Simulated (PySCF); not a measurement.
Gas-phase reaction: 3 H3SiSiCl3 + O3 ⇌ (H2SiO)3 + 2 SiCl4 + SiH3Cl

Energies from PySCF (xtb for GFN2), thermal terms from the rigid-rotor harmonic-oscillator model, ideal gas at 1 bar. † marks an energy on the PBE0/def2-TZVP geometry and frequencies; other levels use their own. CCSD(T) freezes the core. All species are closed-shell singlets. B3LYP is the form with VWN-RPA correlation. H3SiSiCl3, (H2SiO)3: computed as isolated molecules; such fragments, hydroxides, amides, oligomers or adducts are transient or little studied in the gas. CCSD(T) isn't extrapolated to the basis-set limit. The harmonic model lacks anharmonicity and excited electronic states, which grow with temperature; levels with a mode under 35 cm⁻¹ are left out. Strong static correlation: O3. Internal rotation in H3SiSiCl3 is treated as a harmonic vibration of one conformer, which makes the entropy rough. Soft modes under 120 cm⁻¹ make the harmonic entropy rough for (H2SiO)3. Warning, large T1 diagnostic: O3 (CCSD(T)/def2-SVP†).

ΔH° and ΔS° at 298 K: B3LYP/def2-TZVP† -1417 kJ, -101 J/K; CCSD(T)/def2-SVP† -1349 kJ, -101 J/K; GFN2-xTB -1614 kJ, -130 J/K.

Q: With the heat capacities included, give log10 K (1 bar) at 800, 1000, 1200, 1600, 2000 K from B3LYP/def2-TZVP†, CCSD(T)/def2-SVP†, GFN2-xTB.

A: 
```
T (K)  B3LYP/def2-TZVP†  CCSD(T)/def2-SVP†  GFN2-xTB
-----  ----------------  -----------------  --------
800                86.8               82.4      98.3
1000               68.2               64.6      77.1
1200               55.7               52.8      63.0
1600               40.2               38.0      45.4
2000               30.9               29.1      34.8
```
